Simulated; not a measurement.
Input:

Input for the program:
```yaml
crystal:
  periodic: [false, false, false]
  atoms:
    - {symbol: Gd, position_ang: [-0.02747416, 0.05657930, 0.13040107]}
    - {symbol: F, position_ang: [-1.62017219, -1.15327483, -0.22197293]}
    - {symbol: F, position_ang: [0.08330896, 1.67572891, -1.09053426]}
    - {symbol: F, position_ang: [1.73223505, -0.92479575, 0.38521069]}
basis:
  gaussian:
    orbitals: def2-TZVPP
hamiltonian:
  xc: pbe
magnetization: {spin_polarized: true, initial_magnetization: 7}
correlation: {method: rpa, electrons: outside_noble_gas}
```

Problem. Which total energy does the run end on?

Solution. -1063.51443 Eh (RPA@PBE/def2-TZVPP). The basis has 195 functions.

The spin state was set by rule; other spins were not relaxed.
